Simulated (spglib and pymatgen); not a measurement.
```
CELL_PARAMETERS angstrom
      3.17299    -5.81310     0.00000
      3.17299     5.81310     0.00000
      0.00000     0.00000     6.29834
ATOMIC_POSITIONS crystal
  Sn 0.04950 0.30472 0.67533
  Sn 0.95050 0.69528 0.67533
  Sn 0.30472 0.04950 0.32467
  Sn 0.69528 0.95050 0.32467
  Sn 0.45050 0.19528 0.82467
  Sn 0.54950 0.80472 0.82467
  Sn 0.19528 0.45050 0.17533
  Sn 0.80472 0.54950 0.17533
  Ir 0.50000 0.50000 0.50000
  Ir 0.00000 0.00000 0.00000
```

### Question
Write the same structure as an XYZ file.

### Answer

```xyz
10
Lattice="3.1730 -5.8131 0.0000 3.1730 5.8131 0.0000 0.0000 0.0000 6.2983" Properties=species:S:1:pos:R:3 pbc="T T T"
Sn     1.1239     1.4836     4.2535
Sn     5.2220    -1.4836     4.2535
Sn     1.1239    -1.4836     2.0449
Sn     5.2220     1.4836     2.0449
Sn     2.0491    -1.4836     5.1941
Sn     4.2969     1.4836     5.1941
Sn     2.0491     1.4836     1.1043
Sn     4.2969    -1.4836     1.1043
Ir     3.1730     0.0000     3.1492
Ir     0.0000     0.0000     0.0000
```

The structure is the DFT-relaxed one (GGA, GGA+U or r2SCAN) of Materials Project entry mp-1080586. Analysis: spglib and pymatgen, 0.01 Å.
